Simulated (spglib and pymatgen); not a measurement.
**CaC2 in Cmcm**

Space group Cmcm (No. 63); a = 3.7396 Å, b = 8.7268 Å, c = 4.7466 Å, α = β = γ = 90.00°

| atom | site | symmetry | x | y | z |
|---|---|---|---|---|---|
| Ca | 4c | m2m | 0.0000 | 0.1455 | 0.2500 |
| C | 8f | m.. | 0.0000 | 0.4381 | 0.1032 |

In the conventional cell, repeated periodically, the C atom at (0.0000, 0.4381, 0.1032) of the first cell is removed; no atom relaxes.

Give the symmetry of the changed crystal and its independent sites.

Monoclinic, point group m (order 2, from 8), Pearson symbol mP11. Sites in one of the equivalent settings:

Space group Pm (No. 6); a = 4.747 Å, b = 3.740 Å, c = 8.727 Å, α = 90.00°, β = 90.00°, γ = 90.00°

```csv
atom,site,symmetry,x,y,z
Ca,1b,m,0.7500,0.5000,0.3545
Ca,1a,m,0.2500,0.0000,0.1455
C,1b,m,0.6032,0.5000,0.0619
C,1a,m,0.3968,0.0000,0.4381
C,1a,m,0.1032,0.0000,0.4381
C,1b,m,0.8968,0.5000,0.0619
Ca,1a,m,0.7500,0.0000,0.8545
Ca,1b,m,0.2500,0.5000,0.6455
C,1a,m,0.6032,0.0000,0.5619
C,1b,m,0.3968,0.5000,0.9381
C,1b,m,0.1032,0.5000,0.9381
```

Structure: Materials Project mp-1077545, relaxed with DFT. By spglib and pymatgen, symprec 0.01 Å.
